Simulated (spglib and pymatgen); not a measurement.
The cell below is in an arbitrary setting: basis, origin, orientation and order of atoms are not standard.

```
Ta3(InS3)2
1.0
   -2.90333    -1.67624    16.04955
    2.90333    -1.67624    16.04955
    0.00000     3.35248    -8.02478
In S Ta
2 6 3
Cartesian
  1.34288   1.01766   5.24266
  1.34288   1.01766  13.26037
  0.37903  -0.66465   7.70402
  0.36788  -0.65821  10.79902
 -2.52494   1.01123  10.79902
  0.37903  -0.65251  18.82379
  0.37839  -0.65214  23.75357
  0.36788  -0.65895  15.72880
  1.34288   1.01766   9.25152
 -1.56045  -0.65858   9.24879
 -1.56045  -0.65858  17.27902
```

Task: Reduce this cell to its standard setting and name the space group.

Result: Trigonal, point group 32, Pearson symbol hR11; the primitive cell holds 11 atoms. Sites, in one of the equivalent choices of origin:

Space group R32, hexagonal axes (No. 155); a = b = 5.807 Å, c = 24.074 Å, α = β = 90.00°, γ = 120.00°

| atom | site | symmetry | x | y | z |
|---|---|---|---|---|---|
| Ta | 6c | 3. | 0.0000 | 0.0000 | 0.3332 |
| Ta | 3a | 32 | 0.0000 | 0.0000 | 0.0000 |
| In | 6c | 3. | 0.0000 | 0.0000 | 0.1665 |
| S | 18f | 1 | 0.6679 | 0.6679 | 0.3976 |

Coordinates from mp-1218117 of the Materials Project (computed, not measured). Worked out with spglib and pymatgen to 0.01 Å.
